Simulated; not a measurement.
# How fast states decay through Na2ZnF4, part 2 of 2

Aim: relax a made-up compound, Na2ZnF4, and see how good a tunnel barrier it would be. It is built by putting Na for K in the K2ZnF4 structure of space group I4/mmm, with the volume rescaled by atomic radii. The parent structure comes from the Materials Project.

PBEsol DFT, plane waves, PAW files (the session's first sound run).

So far, decay constant at the filling level, zone centre (Å⁻¹): step 4 (decaying states in the gap, plane (001), k-mesh 6×6×6) 0.445.

The structure was built from a prototype and need not be the compound's stable phase.

### 6. Complex bands, plane (110), k-mesh 8×8×8

The same for the (110) plane, at (0, 0) and (0, -0.0729), to see how the decay depends on direction.

File input.yaml:

```yaml
crystal:
  lattice:
    - [5.644365179, 0.0, 0.0]
    - [2.822182589, 5.844553973, 0.0]
    - [2.822182589, 0.0, 2.822182589]
  atoms:
    - { symbol: Na, position: [0.6438967186, 0.7122065628, 0.0] }
    - { symbol: Na, position: [0.3561032814, 0.2877934372, 0.0] }
    - { symbol: Zn, position: [0.0, 0.0, 0.0] }
    - { symbol: F, position: [0.5, 0.0, 0.5] }
    - { symbol: F, position: [0.0, 0.0, 0.5] }
    - { symbol: F, position: [0.1699443662, 0.6601112676, 0.0] }
    - { symbol: F, position: [0.8300556338, 0.3398887324, 0.0] }
kpoints:
  mp_grid: { grid: [8, 8, 8] }
scf:
  occupations: { method: fixed }
hamiltonian:
  xc: pbesol
output:
  eigenvalues: true
  transmission:
    leads: [[0, 0]]
    kpoints: [[0.0, 0.0], [0.0, -0.0729]]
    e_range: [-1.0, 4.77]
    de: 0.1
```

Started as:

```
$ dft run input.yaml --threads 2 --pin off --max-ram 4096MiB --backend cpu --events-out ev --progress --plain --runs-dir out
```

Elapsed: 40 s, on 2 threads of Arm Neoverse V2, shared host; peak memory 0.84 GiB; 80 s of CPU time.

Numbers from this step:

- free energy: -9440.6923 eV
- decay constant at the filling level, zone centre: 0.4393 Å⁻¹
- decay constant at the filling level, slowest listed point: 0.4393 Å⁻¹

K parallel (0, 0); values up to 1.5 1/Å, a degenerate pair printed once or twice; energies at which all values exceed this have no row. Table of Im kz of the slowest decaying states by energy, zero at the highest filled level on the SCF mesh:

```
energy (eV)  decay 1 (Å⁻¹)  decay 2 (Å⁻¹)  decay 3 (Å⁻¹)  decay 4 (Å⁻¹)
      -1.00          0.394          0.430          0.624          0.841
      -0.70          0.452          0.574          0.684          0.838
      -0.40          0.483          0.657          0.736          0.842
      -0.10          0.311          0.498          0.714          0.781
       0.00         0.0157          0.404          0.501          0.729
       0.10          0.144          0.479          0.503          0.743
       0.40          0.277          0.504          0.650          0.777
       0.70          0.354          0.500          0.780          0.803
       1.00          0.409          0.491          0.822          0.865
       1.30          0.452          0.478          0.836          0.867
       1.60          0.461          0.485          0.845          0.867
       1.80          0.447          0.504          0.850          0.867
       2.10          0.422          0.528          0.854          0.864
       2.40          0.391          0.547          0.855          0.860
       2.70          0.354          0.563          0.854          0.854
       3.00          0.306          0.575          0.846          0.850
       3.30          0.244          0.585          0.836          0.845
       3.60          0.148          0.592          0.823          0.837
       3.80          0.595          0.814          0.831           1.02
       4.10          0.599          0.798          0.821          0.997
       4.40          0.600          0.780          0.809          0.977
       4.70          0.599          0.759          0.796          0.958
```

K parallel (0, -0.0729); values up to 1.5 1/Å, a degenerate pair printed once or twice; energies at which all values exceed this have no row. Im kz of the slowest decaying states against energy, zero at the highest filled level on the SCF mesh:

```
energy (eV)  decay 1 (Å⁻¹)  decay 2 (Å⁻¹)  decay 3 (Å⁻¹)  decay 4 (Å⁻¹)
      -1.00          0.403          0.439          0.624          0.842
      -0.70          0.463          0.576          0.684          0.839
      -0.40          0.493          0.656          0.736          0.842
      -0.10          0.317          0.508          0.708          0.781
       0.00         0.0157          0.414          0.511          0.721
       0.10          0.144          0.491          0.512          0.732
       0.40          0.277          0.513          0.686          0.743
       0.70          0.354          0.508          0.793          0.862
       1.00          0.409          0.499          0.860          0.865
       1.30          0.451          0.486          0.864          0.867
       1.60          0.469          0.485          0.863          0.867
       1.80          0.455          0.504          0.864          0.866
       2.10          0.430          0.528          0.863          0.865
       2.40          0.400          0.547          0.858          0.865
       2.70          0.362          0.563          0.851          0.862
       3.00          0.316          0.575          0.843          0.858
       3.30          0.256          0.585          0.833          0.852
       3.60          0.167          0.592          0.820          0.844
       3.80         0.0331          0.595          0.811          0.838
       4.10          0.598          0.794          0.827          0.984
       4.40          0.600          0.775          0.815          0.964
       4.70          0.599          0.753          0.801          0.945
```

At the listed wavevectors the last open channel is at -0.10 eV and the next at +3.80 eV on the grid. At +1.90 eV, the grid energy nearest the filling level (the middle of the gap on the SCF mesh), the slowest state at the listed wavevectors decays with κ = 0.439 Å⁻¹, its amplitude falling by e over 2.3 Å; the first such run, plane (001), gave 0.445 Å⁻¹.

### 7. Band edges at another level, cutoff 500 eV

This step: r2SCAN DFT, plane waves, PAW files.

The edges again with r2SCAN, at the same atoms. Against that run the cutoff is 500 eV against 420.

File input.yaml:

```yaml
crystal:
  lattice:
    - [-1.9955844467, 1.9955844467, 5.8445539732]
    - [1.9955844467, -1.9955844467, 5.8445539732]
    - [1.9955844467, 1.9955844467, -5.8445539732]
  atoms:
    - { symbol: Na, position: [0.3561032814, 0.3561032814, 0.0] }
    - { symbol: Na, position: [0.6438967186, 0.6438967186, 0.0] }
    - { symbol: Zn, position: [0.0, 0.0, 0.0] }
    - { symbol: F, position: [0.0, 0.5, 0.5] }
    - { symbol: F, position: [0.5, 0.0, 0.5] }
    - { symbol: F, position: [0.8300556338, 0.8300556338, 0.0] }
    - { symbol: F, position: [0.1699443662, 0.1699443662, 0.0] }
kpoints:
  mp_grid: { grid: [8, 8, 8] }
  band_path: { path: [VBM, CBM], npoints: 30 }
scf:
  occupations: { method: fixed }
hamiltonian:
  xc: r2scan
output:
  eigenvalues: true
```

Run time: 22 s. Hardware: 2 threads; peak memory 0.6 GiB.

This step gave:

```yaml
free_energy: -9549.5510 eV
fermi_energy: 2.027 eV
gap_on_the_k_mesh: 4.556 eV
gap_on_path: 4.556 eV, by band count; negative where bands overlap
direct_gap_on_path: 5.983 eV
edge_places_on_path: 0, 1.126 1/A along the path
```

Electronic bands along the path, in eV, zero at the Fermi level (highest filled level under fixed occupations); v1 is the highest filled band, c1 the lowest empty one:

```
  point     v4     v3     v2     v1     c1
    VBM  -1.60  -1.41  -0.23   0.00  10.03
halfway  -1.68  -1.54  -1.08  -0.64   6.44
    CBM  -1.65  -1.57  -1.57  -1.43   4.56
```

The searched edges give 4.56 eV, as on the mesh.

### 8. Complex bands at another level, cutoff 500 eV

This step: r2SCAN DFT, plane waves, PAW files; complex bands by layer matching along the plane's normal.

The complex bands at that level, over its own gap, at (0, 0) and (-0.5, -0.5).

File input.yaml:

```yaml
crystal:
  lattice:
    - [3.991168893, 0.0, 0.0]
    - [0.0, 3.991168893, 0.0]
    - [1.995584447, 1.995584447, 5.844553973]
  atoms:
    - { symbol: Na, position: [0.6438967186, 0.6438967186, 0.7122065628] }
    - { symbol: Na, position: [0.3561032814, 0.3561032814, 0.2877934372] }
    - { symbol: Zn, position: [0.0, 0.0, 0.0] }
    - { symbol: F, position: [0.5, 0.0, 0.0] }
    - { symbol: F, position: [0.0, 0.5, 0.0] }
    - { symbol: F, position: [0.1699443662, 0.1699443662, 0.6601112676] }
    - { symbol: F, position: [0.8300556338, 0.8300556338, 0.3398887324] }
kpoints:
  mp_grid: { grid: [6, 6, 6] }
scf:
  occupations: { method: fixed }
hamiltonian:
  xc: r2scan
output:
  eigenvalues: true
  transmission:
    leads: [[0, 0]]
    kpoints: [[0.0, 0.0], [-0.5, -0.5]]
    e_range: [-1.0, 5.56]
    de: 0.16
```

Wall time 15 s (2 threads); peak memory 0.67 GiB.

This step gave:

| Item | Value |
| --- | --- |
| free energy | -9549.5509 eV |
| level to which the leads are filled | 2.278 eV from the Fermi level |
| decay constant at the filling level, zone centre | 0.5060 Å⁻¹ |
| decay constant at the filling level, slowest listed point | 0.506 Å⁻¹ |

K parallel (0, 0); values up to 1.5 1/Å, a degenerate pair printed once or twice; energies at which all values exceed this have no row. Table of Im kz of the slowest decaying states by energy, zero at the highest filled level on the SCF mesh:

```
energy (eV)  decay 1 (Å⁻¹)  decay 2 (Å⁻¹)  decay 3 (Å⁻¹)  decay 4 (Å⁻¹)
      -1.00          0.525          0.572           1.15           1.38
      -0.68          0.609          0.737           1.16           1.37
      -0.52          0.640          0.798           1.16           1.36
      -0.20          0.673          0.715          0.895           1.17
      -0.04          0.626          0.811          0.935           1.17
       0.12          0.610          0.874          0.971           1.17
       0.28          0.601          0.931           1.00           1.17
       0.60          0.587           1.06           1.06           1.17
       0.76          0.581           1.08           1.17           1.18
       1.08          0.569           1.12           1.17           1.22
       1.40          0.554           1.16           1.16           1.29
       1.56          0.546           1.16           1.18           1.34
       1.88          0.528           1.15           1.20           1.22
       2.20          0.506           1.13           1.14           1.23
       2.36          0.494           1.10           1.14           1.24
       2.68          0.466           1.06           1.13           1.26
       3.00          0.433           1.03           1.12           1.27
       3.16          0.414           1.01           1.11           1.28
       3.48          0.371          0.989           1.10           1.29
       3.80          0.317          0.966           1.08           1.29
       3.96          0.284          0.956           1.08           1.28
       4.28          0.197          0.935           1.06           1.26
       4.44          0.129          0.925           1.05           1.26
       4.76          0.905           1.04           1.24           1.33
       5.08          0.885           1.02           1.23           1.34
       5.24          0.875           1.01           1.22           1.35
       5.56          0.854          0.994           1.21           1.36
```

K parallel (-0.5, -0.5); values up to 1.5 1/Å, a degenerate pair printed once or twice; energies at which all values exceed this have no row. The Im kz of the slowest decaying states by energy, zero at the highest filled level on the SCF mesh:

```
energy (eV)  decay 1 (Å⁻¹)  decay 2 (Å⁻¹)  decay 3 (Å⁻¹)  decay 4 (Å⁻¹)
      -1.00          0.411          0.601              -              -
      -0.52          0.557          0.598              -              -
      -0.04          0.550          0.719              -              -
       0.44          0.679          0.808              -              -
       0.92          0.742          0.879              -              -
       1.40          0.783          0.937              -              -
       1.88          0.813          0.984              -              -
       2.20          0.829           1.01           1.49              -
       2.68          0.848           1.05           1.45              -
       3.16          0.862           1.07           1.41              -
       3.64          0.871           1.09           1.37              -
       4.12          0.877           1.10           1.33              -
       4.60          0.881           1.11           1.29              -
       5.08          0.881           1.11           1.25           1.49
       5.56          0.880           1.10           1.22           1.47
```

At +2.20 eV, the grid energy nearest the filling level (the middle of the gap on the SCF mesh), the slowest state at the listed wavevectors decays with κ = 0.506 Å⁻¹, its amplitude falling by e over 2.0 Å; the first such run, plane (001), gave 0.445 Å⁻¹ over as many of its listed wavevectors.

### 9. A repeat with changed settings

This step: PBEsol DFT, plane waves, PAW files; complex bands by layer matching along the plane's normal; changed: output.transmission.temperature = 0.5, scf.max_iter = 100.

This run repeats an earlier one, its twin (the complex run, plane (001)), with two settings changed (scf.max_iter, output.transmission.temperature; files written aside). The setting was drawn as a possible misstep, on purpose. Where the input is shown as a difference, that is against the step before, not the twin.

Edit input.yaml of step 8 so:

```diff
@@ -17,4 +17,5 @@
   occupations: { method: fixed }
+  max_iter: 100
 hamiltonian:
-  xc: r2scan
+  xc: pbesol
 output:
@@ -23,4 +24,5 @@
     leads: [[0, 0]]
-    kpoints: [[0.0, 0.0], [-0.5, -0.5]]
-    e_range: [-1.0, 5.56]
-    de: 0.16
+    kpoints: [[0.0, 0.0], [-0.5, -0.5], [0.5, 0.0]]
+    e_range: [-1.0, 4.77]
+    de: 0.14
+    temperature: 0.5
```

The job ended after 0.09 s (2 threads; peak memory 0.083 GiB).

The run ended with an error.

The program's message: “Error: invalid value for `output.transmission.temperature`: must be finite and ≥ 1.2; got 0.5 K”

The change that led to it: output.transmission.temperature = 0.5.

### 10. Results

| Property | Result |
| --- | --- |
| band gap | 3.77 eV |
| least decay constant at mid-gap, normal to (001) | 0.445 Å⁻¹ |
| least decay constant at mid-gap, normal to (110) | 0.439 Å⁻¹ |
| least decay constant on a mesh, normal to (001) | 0.450 Å⁻¹ |
| least decay constant, r2SCAN | 0.506 Å⁻¹ |

With PBEsol, the slowest decay at the wavevectors tried is κ = 0.439 Å⁻¹, normal to (110). Through such a film the transmission near mid-gap falls as exp(−2κd), a factor of ten every 2.6 Å. The directions tried decay at nearly the same rate. A free electron under a barrier of half the gap would need a mass of 0.39 mₑ to decay at this rate. With r2SCAN the gap goes from 3.77 to 4.56 eV and the decay constant, over the first 2 listed wavevectors, from 0.445 to 0.506 Å⁻¹. The compound is made up by substitution; its stability against other phases and against distortions of the cell's symmetry was not tested. A semilocal functional narrows gaps, so real decay constants are likely larger.

[Logs are printed without paths, hosts, clocks, repeated set-up lines and the standing remarks that a program may print on its own settings, such as how far it seeks lower states.]

[Hosts, paths, dates, database ids (printed as entryN), source tags and the programs' standing remarks are cut or masked in the printed files.]

[New means built here by substitution; the compound itself may be known and measured.]
